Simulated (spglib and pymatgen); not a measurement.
Space group P6₃/mmc (No. 194); a = b = 5.847 Å, c = 4.331 Å, α = β = 90.00°, γ = 120.00°

```tsv
atom	site	symmetry	x	y	z
Zr	2d	-6m2	0.6667	0.3333	0.2500
Zn	6h	mm2	0.1566	0.3132	0.2500
```

All Zr atoms are moved by 0.15 Å along [010], the rest is kept.

### Question
What space group results, and how do the sites split?

### Answer
Orthorhombic, point group mm2 (order 4, from 24), Pearson symbol oS16. Sites in one of the equivalent settings:

Space group Ama2 (No. 40); a = 4.3307 Å, b = 10.1280 Å, c = 5.8474 Å, α = β = γ = 90.00°

```json
[
 {"atom": "Zr", "site": "4b", "symmetry": "m..", "x": "0.2500", "y": "0.3333", "z": "0.0257"},
 {"atom": "Zn", "site": "4b", "symmetry": "m..", "x": "0.2500", "y": "0.0783", "z": "0.2349"},
 {"atom": "Zn", "site": "4b", "symmetry": "m..", "x": "0.2500", "y": "0.0783", "z": "0.7651"},
 {"atom": "Zn", "site": "4b", "symmetry": "m..", "x": "0.7500", "y": "0.1566", "z": "0.0000"}
]
```

Structure: Materials Project mp-864889, relaxed with DFT. Analysis: spglib and pymatgen, 0.01 Å.
